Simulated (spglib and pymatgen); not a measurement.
Space group Cmcm (No. 63); a = 3.390 Å, b = 14.094 Å, c = 7.789 Å, α = β = γ = 90.00°

```tsv
atom	site	symmetry	x	y	z
Ta	4c	m2m	0.0000	0.7373	0.2500
Ag	4a	2/m..	0.0000	0.0000	0.0000
S	8f	m..	0.0000	0.3268	0.0708
S	4c	m2m	0.0000	0.1033	0.2500
```

Q: Expand the sites to the full conventional cell.

A: 20 atoms, in fractional coordinates:

```json
[
 {"atom": "Ta", "x": "0.0000", "y": "0.2627", "z": "0.7500"},
 {"atom": "Ta", "x": "0.0000", "y": "0.7373", "z": "0.2500"},
 {"atom": "Ta", "x": "0.5000", "y": "0.2373", "z": "0.2500"},
 {"atom": "Ta", "x": "0.5000", "y": "0.7627", "z": "0.7500"},
 {"atom": "Ag", "x": "0.0000", "y": "0.0000", "z": "0.0000"},
 {"atom": "Ag", "x": "0.0000", "y": "0.0000", "z": "0.5000"},
 {"atom": "Ag", "x": "0.5000", "y": "0.5000", "z": "0.0000"},
 {"atom": "Ag", "x": "0.5000", "y": "0.5000", "z": "0.5000"},
 {"atom": "S", "x": "0.0000", "y": "0.3268", "z": "0.0708"},
 {"atom": "S", "x": "0.0000", "y": "0.3268", "z": "0.4292"},
 {"atom": "S", "x": "0.0000", "y": "0.6732", "z": "0.5708"},
 {"atom": "S", "x": "0.0000", "y": "0.6732", "z": "0.9292"},
 {"atom": "S", "x": "0.5000", "y": "0.1732", "z": "0.5708"},
 {"atom": "S", "x": "0.5000", "y": "0.1732", "z": "0.9292"},
 {"atom": "S", "x": "0.5000", "y": "0.8268", "z": "0.0708"},
 {"atom": "S", "x": "0.5000", "y": "0.8268", "z": "0.4292"},
 {"atom": "S", "x": "0.0000", "y": "0.1033", "z": "0.2500"},
 {"atom": "S", "x": "0.0000", "y": "0.8967", "z": "0.7500"},
 {"atom": "S", "x": "0.5000", "y": "0.3967", "z": "0.7500"},
 {"atom": "S", "x": "0.5000", "y": "0.6033", "z": "0.2500"}
]
```

Coordinates from mp-5821 of the Materials Project (computed, not measured). (spglib and pymatgen; tolerance 0.01 Å.)
